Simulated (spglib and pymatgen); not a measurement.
```cif
data_Cl12Cr4Rb4
_chemical_formula_sum 'Rb4 Cr4 Cl12'
_space_group_name_H-M_alt 'C2/m'
_space_group_IT_number 12
_space_group_name_Hall '-C 2y'
_cell_length_a 12.37868
_cell_length_b 7.10133
_cell_length_c 6.31260
_cell_angle_alpha 90.000
_cell_angle_beta 92.282
_cell_angle_gamma 90.000
loop_
_atom_site_label
_atom_site_type_symbol
_atom_site_symmetry_multiplicity
_atom_site_Wyckoff_symbol
_atom_site_fract_x
_atom_site_fract_y
_atom_site_fract_z
_atom_site_occupancy
Rb1 Rb 4 i 0.16582 0.50000 0.24519 1
Cr1 Cr 2 c 0.50000 0.50000 0.50000 1
Cr2 Cr 2 a 0.00000 0.00000 0.00000 1
Cl1 Cl 8 j 0.41995 0.26236 0.21985 1
Cl2 Cl 4 i 0.16321 0.00000 0.30954 1
```

Problem. List the strongest reflections for neutron radiation (λ = 1.5401 Å).

Solution. Simulated powder pattern, neutron, λ = 1.5401 Å (kinematic, ideal powder, no thermal factors, coherent scattering alone; the 30 strongest lines at most, above 1 %, up to 2θ = 90°):

```
2θ (°)  I/Imax (%)                 hkl
------  ----------  ------------------
14.37           21               (110)
28.27           57               (002)
28.96           28               (220)
31.68           52            (-4 0 1)
32.06           98            (-2 2 1)
32.57          100               (221)
32.72           51               (401)
40.49           30            (-2 2 2)
41.34           26               (222)
50.38           17               (023)
51.18           75               (620)
51.41           36               (040)
52.13           22            (-2 2 3)
53.17           29               (223)
58.52           27            (-6 2 2)
59.70           29               (042)
60.46           33               (622)
61.66           31            (-4 4 1)
62.29           33               (441)
62.33           17               (801)
73.41           17               (424)
81.56           16               (044)
82.79           16            (-2 4 4)
83.06           20               (624)
83.51           24  (-10 2 1)+(-9 1 3)
83.83           19            (-8 4 1)
84.55           20            (-2 6 1)
84.83           20               (261)
84.90           24            (10 2 1)
84.95           22               (841)
```

The structure is the DFT-relaxed one (GGA, GGA+U or r2SCAN) of Materials Project entry mp-568887. By spglib and pymatgen, symprec 0.01 Å.
